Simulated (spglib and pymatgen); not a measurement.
Space group P4₁ (No. 76); a = 3.9913 Å, b = 3.9913 Å, c = 15.4194 Å, α = 90.00°, β = 90.00°, γ = 90.00°

```tsv
atom	site	symmetry	x	y	z
La	4a	1	0.8510	0.1484	0.1257
Rh	4a	1	0.3409	0.3528	0.4695
C	4a	1	0.3343	0.3506	0.3350
C	4a	1	0.3462	0.1535	0.2635
```

### Question
List all atoms of the conventional cell.

### Answer
16 atoms, in fractional coordinates:

```csv
atom,x,y,z
La,0.1484,0.1490,0.8757
La,0.1490,0.8516,0.6257
La,0.8510,0.1484,0.1257
La,0.8516,0.8510,0.3757
Rh,0.3409,0.3528,0.4695
Rh,0.3528,0.6591,0.2195
Rh,0.6472,0.3409,0.7195
Rh,0.6591,0.6472,0.9695
C,0.3343,0.3506,0.3350
C,0.3506,0.6657,0.0850
C,0.6494,0.3343,0.5850
C,0.6657,0.6494,0.8350
C,0.1535,0.6538,0.0135
C,0.3462,0.1535,0.2635
C,0.6538,0.8465,0.7635
C,0.8465,0.3462,0.5135
```

Coordinates from mp-3380 of the Materials Project (computed, not measured). By spglib and pymatgen, symprec 0.01 Å.
